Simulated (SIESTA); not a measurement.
Worked example: self-consistent single point of Mg2Sn (Fm-3m, 3 atoms in the cell) in SIESTA.

Method of the run: VDW BH, numerical atomic orbitals DZP, PseudoDojo PBE standard norm-conserving potentials (rewritten from UPF to PSML) run with SIESTA.

```yaml
crystal:
  lattice:
    - [0.00000, 3.38015, 3.38015]
    - [3.38015, 0.00000, 3.38015]
    - [3.38015, 3.38015, 0.00000]
  atoms:
    - { symbol: Mg, position: [0.25000, 0.25000, 0.25000] }
    - { symbol: Mg, position: [0.75000, 0.75000, 0.75000] }
    - { symbol: Sn, position: [0.00000, 0.00000, 0.00000] }
```

Reference input (self-consistent single point, DFT, GGA PBEsol, numerical atomic orbitals DZP, PseudoDojo PBEsol standard norm-conserving potentials (rewritten from UPF to PSML)): XC.functional = GGA; XC.authors = PBEsol; potentials = PseudoDojo PBEsol standard; PAO.BasisSize = DZP; PAO.EnergyShift = 0.01 Ry; MeshCutoff = 300 Ry; kgrid.MonkhorstPack = 9 9 9 shifted by 0.5 0.5 0.5; OccupationFunction = FD; ElectronicTemperature = 0.1 eV; MaxSCFIterations = 150; SCF.Mixer.Method = Broyden; SCF.Mixer.Weight = 0.25. This run's input differs from it in these lines:

```diff
@@ -1,2 +1,2 @@
-# files in the folder: Mg.psml Sn.psml (PseudoDojo PBEsol standard)
+# files in the folder: Mg.psml Sn.psml (PseudoDojo PBE standard)
 SystemName  Mg2Sn
@@ -23,4 +23,4 @@
 
-XC.functional                GGA
-XC.authors                   PBEsol
+XC.functional                VDW
+XC.authors                   BH
 PAO.BasisSize                DZP
```

Output, abridged:

```
        iscf     Eharris(eV)        E_KS(eV)     FreeEng(eV)     dDmax    Ef(eV) dHmax(eV)
   scf:    1    -5367.754731    -5371.829846    -5371.835634  1.716873 -3.054264  4.452930
   scf:    2    -5372.031233    -5371.933686    -5371.942094  0.023841 -3.025567  3.101459
   scf:    3    -5372.065408    -5372.011083    -5372.025150  0.056195 -3.005741  0.401912
   scf:    4    -5372.018533    -5372.015384    -5372.028559  0.010439 -3.034639  0.044189
   scf:    5    -5372.015906    -5372.015663    -5372.028654  0.002001 -3.041087  0.013671
   scf:    6    -5372.015798    -5372.015731    -5372.028668  0.000753 -3.043042  0.005399
   scf:    7    -5372.015799    -5372.015765    -5372.028670  0.000414 -3.044150  0.001004
   scf:    8    -5372.015781    -5372.015773    -5372.028670  0.000085 -3.044399  0.000199
   scf:    9    -5372.015776    -5372.015775    -5372.028670  0.000014 -3.044444  0.000168
   scf:   10    -5372.015776    -5372.015775    -5372.028670  0.000007 -3.044455  0.000136
SCF Convergence by DM+H criterion
max |DM_out - DM_in|         :     0.0000074770
max |H_out - H_in|      (eV) :     0.0001358442
SCF cycle converged after 10 iterations

Using DM_out to compute the final energy and forces

siesta: E_KS(eV) =            -5372.0158

siesta: E_KS - E_eggbox =     -5372.0158

siesta: Atomic forces (eV/Ang):
     1    0.001006    0.001006    0.001006
     2   -0.001006   -0.001006   -0.001006
     3    0.000000   -0.000000   -0.000000
   Tot   -0.000000   -0.000000    0.000000
   Max    0.001006
   Res    0.000821    sqrt( Sum f_i^2 / 3N )
   Max    0.001006    constrained

Stress tensor Voigt[x,y,z,yz,xz,xy] (kbar):      -28.07      -28.07      -28.07        0.37        0.37        0.37
(Free)E + p*V (eV/cell)    -5370.6757
Target enthalpy (eV/cell)    -5372.0287

   [... lines left out ...]
siesta: FreeEng =     -5372.028670
   [... lines left out ...]
siesta:    -0.017517    0.000233    0.000233
siesta:     0.000233   -0.017517    0.000233
siesta:     0.000233    0.000233   -0.017517

siesta: Cell volume =         77.239569 Ang**3

siesta: Pressure (static):
siesta:                Solid            Molecule  Units
siesta:           0.00019078          0.00019126  Ry/Bohr**3
siesta:           0.01751705          0.01756106  eV/Ang**3
siesta:          28.06540728         28.13591472  kBar
```

The run converged in 10 iterations. Against the reference run the pressure goes from 2.19 to 2.81 GPa and the largest force stays at 0.002 eV/Å. The full log also holds: “xc_check: WARNING: Pseudopotential generated with GGA PBE functional”.

The starting cell comes from a database of computed structures (which also holds hypothetical and non-ambient phases and stackings), without a prior relaxation at this level. Values carry the incompleteness of an atom-centred basis.

Cost on one core of a shared machine: roughly 50 s.
